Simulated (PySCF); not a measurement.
Gas-phase reaction: 6 CH₃CHO (ethanal) = C₂H₂ (acetylene) + 6 HCHO (formaldehyde) + C₄H₁₀ (isobutane)

Method: PySCF energies (xtb for GFN2) plus ideal-gas RRHO corrections (1 bar). 'Table' is the NASA 1993 thermochemical table (part measured, part estimated). † marks an energy on the PBE0/def2-TZVP geometry and frequencies; other levels use their own. MP2 and CCSD(T) freeze the core. 6-31G* has spherical d functions here. All species are closed-shell singlets. MP2 isn't extrapolated to the basis-set limit; its ΔH°(298 K) is 433.4 kJ in def2-SVP and 429.6 kJ in def2-TZVPP. CCSD(T) isn't extrapolated to the basis-set limit. The harmonic model lacks anharmonicity and excited electronic states, which grow with temperature; levels with a mode under 35 cm⁻¹ are left out. Internal rotation in CH₃CHO (ethanal), C₄H₁₀ (isobutane) is treated as a harmonic vibration of one conformer, which makes the entropy rough.

```json
[
 {"level": "table", "ΔH°(298 K), kJ": "438.9", "minus table": "-", "ΔG°(2000 K), kJ": "-19.2"},
 {"level": "BLYP/def2-TZVP†", "ΔH°(298 K), kJ": "420.4", "minus table": "-18.5", "ΔG°(2000 K), kJ": "-22.5"},
 {"level": "CCSD(T)/def2-SVP†", "ΔH°(298 K), kJ": "420.3", "minus table": "-18.6", "ΔG°(2000 K), kJ": "-22.6"},
 {"level": "GFN2-xTB", "ΔH°(298 K), kJ": "528.1", "minus table": "89.2", "ΔG°(2000 K), kJ": "85.7"},
 {"level": "HF/6-31G*", "ΔH°(298 K), kJ": "450.0", "minus table": "11.1", "ΔG°(2000 K), kJ": "11.4"},
 {"level": "M06-2X/def2-TZVP†", "ΔH°(298 K), kJ": "449.8", "minus table": "10.9", "ΔG°(2000 K), kJ": "6.9"},
 {"level": "MP2/def2-SVP†", "ΔH°(298 K), kJ": "433.4", "minus table": "-5.5", "ΔG°(2000 K), kJ": "-9.5"},
 {"level": "MP2/def2-TZVPP†", "ΔH°(298 K), kJ": "429.6", "minus table": "-9.3", "ΔG°(2000 K), kJ": "-13.3"},
 {"level": "PBE/def2-SVP", "ΔH°(298 K), kJ": "513.9", "minus table": "75.0", "ΔG°(2000 K), kJ": "82.1"},
 {"level": "PBE0/def2-SVP†", "ΔH°(298 K), kJ": "526.7", "minus table": "87.8", "ΔG°(2000 K), kJ": "83.8"},
 {"level": "PBE0/def2-TZVP", "ΔH°(298 K), kJ": "501.2", "minus table": "62.3", "ΔG°(2000 K), kJ": "58.3"},
 {"level": "r2SCAN/def2-TZVP†", "ΔH°(298 K), kJ": "498.5", "minus table": "59.6", "ΔG°(2000 K), kJ": "55.6"}
]
```
